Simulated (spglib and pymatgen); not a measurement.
```
Re3Ru
1.0
   -1.37094     4.40876     2.39643
    1.37094    -4.40876     2.39643
    1.37094     4.40876    -2.39643
Re Ru
3 1
Direct
  0.82817   0.32817   0.50000
  0.25341   0.00173   0.25168
  0.75005   0.00173   0.74832
  0.33498   0.33498   0.00000
```

Task: Give the reciprocal lattice vectors (with 2π) and the volume of the Brillouin zone.

Result: rows in 1/Å:
```
0.0000  0.7126  1.3109
2.2916  0.0000  1.3109
2.2916  0.7126  0.0000
```

Zone volume 4.281 Å⁻³.

Task: Reduce the Γ-centred 18×18×18 Monkhorst–Pack mesh by symmetry and time reversal: how many points are left?

Result: 865 of 5832.

Structure: Materials Project mp-974455, relaxed with DFT. (spglib and pymatgen; tolerance 0.01 Å.)
